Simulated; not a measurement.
Unnamed-code run on Mg4Te3S (Pmm2, 8 atoms in the cell): self-consistent single point.

Level of theory: PBE0, default PAW files made with PBE (plane waves; the unnamed code).

```yaml
crystal:
  lattice:
    - [4.46589, 0.00000, 0.00000]
    - [0.00000, 8.99732, 0.00000]
    - [0.00000, 0.00000, 6.26164]
  atoms:
    - { symbol: Mg, position: [0.00000, 0.27420, 0.98146] }
    - { symbol: Mg, position: [0.00000, 0.72580, 0.98146] }
    - { symbol: Mg, position: [0.50000, 0.00000, 0.49162] }
    - { symbol: Mg, position: [0.50000, 0.50000, 0.54006] }
    - { symbol: Te, position: [0.50000, 0.26155, 0.25040] }
    - { symbol: Te, position: [0.50000, 0.73845, 0.25040] }
    - { symbol: Te, position: [0.00000, 0.00000, 0.75735] }
    - { symbol: S, position: [0.00000, 0.50000, 0.74725] }
```

Reference input (self-consistent single point, DFT, HSE06, plane waves, default PAW files made with PBE): basis.ecutwfc = 420 eV; kpoints.mp_grid.grid = 4 2 3; kpoints.mp_grid.shift = 0.5 0.5 0.5; hamiltonian.xc = hse06; hamiltonian.pseudopotentials = {kind: paw} (the program's default PAW files); scf.occupations.method = fixed. This run's input differs from it in these lines:

Input for the unnamed code:
```diff
@@ -21,3 +21,3 @@
 hamiltonian:
-  xc: hse06
+  xc: pbe0
   pseudopotentials:
```

The program printed (abridged):

```
   [... inner SCF lines left out ...]
SCF 1 stopped early in 3 iterations: F = -29545.087152 eV  dr2 = 3.45e-4
Functional: x = 0.75 pbe(κ = 0.804, μ = 0.2195149727645171) + 0.25 exact, c = pbe(β = 0.06672455060314922)
Exchange kernel: α = 0.2500, full range, Wigner–Seitz truncation, v(0) = 11361.9100 eV·Å³, q-mesh 4×2×3, nearest image of the exchange supercell L = 17.86 Å, …
SCF 2 stopped early in 7 iterations: F = -29559.227030 eV  dr2 = 3.59e-6
hybrid outer 1: dexx = +2.095e-2 eV, tail = 2.74e-4 eV
   [... lines left out ...]
hybrid outer 2: dexx = +1.904e-6 eV, tail = 9.58e-8 eV, Δε = 2.38e-3 eV (about 1.05e-4 eV left of the loop's levels), ΔF = 1.87e-3 eV/Å (tail 8.67e-4)
Exchange kernel: α = 0.2500, full range, Wigner–Seitz truncation, v(0) = 11361.9100 eV·Å³, q-mesh 4×2×3, nearest image of the exchange supercell L = 17.86 Å, …
SCF 4 converged in 2 iterations: F = -29559.227114 eV  dr2 = 5.01e-10
hybrid outer 3: dexx = +6.283e-10 eV, tail = 1.05e-9 eV, Δε = 5.38e-5 eV (about 1.31e-5 eV left of the loop's levels), ΔF = 1.17e-4 eV/Å (tail 1.68e-4)
hybrid SCF converged: 3 outer / 14 inner (+3 warm-up), last move |dexx| = 6.28e-10 eV, tail = 1.05e-9 eV
Stability not checked (fock_operator)
Free energy (F): -29559.227114 eV
Frozen-core exchange: fock
Internal energy: -29559.227114 eV  (E = F + TS)
E sigma→0 (E₀):  -29559.227114 eV
Fermi energy:    3.090423 eV
--- Forces (eV/Å), atoms counted from 1 ---
  atom   1  Mg     0.00000000     0.03287994     0.00889869
  atom   2  Mg     0.00000000    -0.03287994     0.00889869
  atom   3  Mg     0.00000000    -0.00000000    -0.07282917
  atom   4  Mg     0.00000000     0.00000000     0.04004724
   [... lines left out ...]
  atom   8  S      0.00000000     0.00000000     0.01410422
--- Stress (GPa, compression-positive) ---
       -1.204635      -0.000000      -0.000000
       -0.000000      -1.224681      -0.000000
       -0.000000      -0.000000      -1.021731
  P = ⅓ Tr σ = -1.1503 GPa (-11.503 kbar)
  The stress holds the Pulay correction. Without it, at fixed plane waves, as pw.x and ABINIT print it: P = -1.1657 GPa
```

The run converged, with 17 iterations in all over 4 SCF loops. Against the reference run the pressure hardly changes (-1.12 to -1.15 GPa), the largest force moves little (0.072 to 0.073 eV/Å) and the gap on the mesh goes from 3.932 to 4.607 eV.

The starting cell comes from a database of computed structures (which also holds hypothetical and non-ambient phases and stackings), without a prior relaxation at this level. Its lattice was rescaled by a random factor within 2.5 % of one. Spin-orbit coupling is off. The unnamed code's pressure includes its estimate of the finite-basis (Pulay) stress. The shifted mesh does not hold Γ, so a gap read on it misses any band edge there.

Cost on one core of a shared machine: roughly 4 min.
